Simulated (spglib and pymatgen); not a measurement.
Total pair distribution g(r) of the ideal crystal, all pairs weighted alike, broadened by a Gaussian of σ = 0.08 Å:

(r (Å), g(r)): (2.0, 0.00); (2.1, 0.05); (2.2, 0.77); (2.3, 2.45); (2.4, 1.67); (2.5, 0.24); (2.6, 0.01); (2.7, 0.00); (2.8, 0.00); (2.9, 0.00); (3.0, 0.00); (3.1, 0.00); (3.2, 0.04); (3.3, 0.47); (3.4, 1.75); (3.5, 3.31); (3.6, 3.08); (3.7, 2.19); (3.8, 2.25); (3.9, 1.28); (4.0, 1.01); (4.1, 0.99); (4.2, 1.10); (4.3, 1.07); (4.4, 0.86); (4.5, 0.76); (4.6, 1.22); (4.7, 1.42); (4.8, 0.96); (4.9, 0.58); (5.0, 0.73); (5.1, 0.41); (5.2, 0.28); (5.3, 0.57); (5.4, 0.40); (5.5, 0.38); (5.6, 0.75); (5.7, 1.10); (5.8, 0.97); (5.9, 0.86); (6.0, 0.84)

**Question.** Pick the candidate that matches the pair distribution.
(A) Zr2As3Se, P4mm (No. 99), a = b = 3.8295 Å, c = 8.1432 Å, α = β = γ = 90.00°
(B) K3AsSe4, Pnma (No. 62), a = 9.4898 Å, b = 10.9881 Å, c = 9.9091 Å, α = β = γ = 90.00°
(C) RbSb3Se5, P2₁/c (No. 14), a = 8.8045 Å, b = 13.1564 Å, c = 12.3009 Å, α = γ = 90.00°, β = 128.50°
(D) Rb3AsSe4, Pnma (No. 62), a = 9.7416 Å, b = 11.4571 Å, c = 10.1317 Å, α = β = γ = 90.00°

**Answer.** D, Rb3AsSe4, Pnma (No. 62), a = 9.7416 Å, b = 11.4571 Å, c = 10.1317 Å, α = β = γ = 90.00°

Other candidates: K3AsSe4, DFT-relaxed, Materials Project mp-1197539; RbSb3Se5, DFT-relaxed, Materials Project mp-4721; Zr2As3Se, DFT-relaxed, Materials Project mp-1215455.

Structure: Materials Project mp-18305, relaxed with DFT. Analysis: spglib and pymatgen, 0.01 Å.
